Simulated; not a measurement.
DFT, LDA, plane waves, the program's default PAW files: LaAsO3, supercell, atoms displaced (from the phase in space group 11, mp-1079050) (O12As4La4), 20 atoms. Basis and mesh were picked for this test and aren't claimed converged.

cell: 8.87, 5.32, 6.22 Å; 90, 105.5, 90°
distance to the nearest atom: 1.74 to 2.55 Å
task: single point
k mesh: 2×4×4
hamiltonian.xc: lda
kind of files: paw
scf.occupations.method: fermi_dirac
scf.occupations.width: 0.05 eV
output.forces: true
binding of workers (--pin): off
k-point pools (--kpoint-pools): 1
memory maximum (--max-ram): 8GiB
accuracy: medium (default)
basis.precision: auto (default)
basis.xc_grid: 1 (default)
scf.mixing.algorithm: auto (default)
scf.mixing.preconditioner: auto (default)
scf.convergence.dr2_threshold: 2.83027e-07 (default)
scf.lower_state_search: light (default)
k-points after symmetry: 20
bands at the start: 108
electrons: 176
plane waves at Γ: 5519
cutoff (eV): 420
FFT grid: 60×36×45
symmetry operations: 1

One run each.

All on 4 threads. Base settings, kept where nothing else is said: scf.eigensolver.kind = auto (default), scf.eigensolver.mixed_precision = false (default), scf.eigensolver.cushion = auto (default), scf.eigensolver.full_accuracy = false (default), scf.algorithm = auto (default) (scf.eigensolver.max_subspace_factor, scf.eigensolver.real_solve not set). The settings tried:
- scf.eigensolver.kind = davidson
- scf.algorithm = density_mixing
- scf.eigensolver.real_solve = false
- scf.algorithm = direct_min
- scf.eigensolver.kind = davidson, scf.eigensolver.max_subspace_factor = 6
- scf.eigensolver.kind = davidson, scf.eigensolver.cushion = true
- scf.eigensolver.kind = davidson, scf.eigensolver.max_subspace_factor = 2
- scf.eigensolver.mixed_precision = true
- scf.eigensolver.kind = davidson, scf.eigensolver.mixed_precision = true
- the base settings
- scf.eigensolver.full_accuracy = true

### Question
Predict which of these converge in the fewest applications of H to a band.

### Answer
Fewest applications of H to a band, with those close behind: scf.eigensolver.real_solve = false (37701); the base settings (37769); scf.algorithm = density_mixing (37769). Most among those that reach the base run's result: scf.algorithm = direct_min (140992). All converged.

| setting | applications of H to a band | SCF iterations (all cycles of the run, searches included) | end |
|---|---|---|---|
| scf.eigensolver.real_solve = false | 37701 | 8 | converged |
| the base settings | 37769 | 8 | converged |
| scf.algorithm = density_mixing | 37769 | 8 | converged |
| scf.eigensolver.kind = davidson, scf.eigensolver.max_subspace_factor = 6 | 63798 | 9 | converged |
| scf.eigensolver.kind = davidson | 64275 | 9 | converged |
| scf.eigensolver.kind = davidson, scf.eigensolver.mixed_precision = true | 64631 | 9 | converged |
| scf.eigensolver.mixed_precision = true | 64631 | 9 | converged |
| scf.eigensolver.kind = davidson, scf.eigensolver.cushion = true | 65452 | 9 | converged |
| scf.eigensolver.kind = davidson, scf.eigensolver.max_subspace_factor = 2 | 82409 | 11 | converged |
| scf.eigensolver.full_accuracy = true | 108322 | 9 | converged |
| scf.algorithm = direct_min | 140992 | 8 | converged |

An iteration's cost differs between solvers, so these counts don't give the time.

Keys are those of the program.
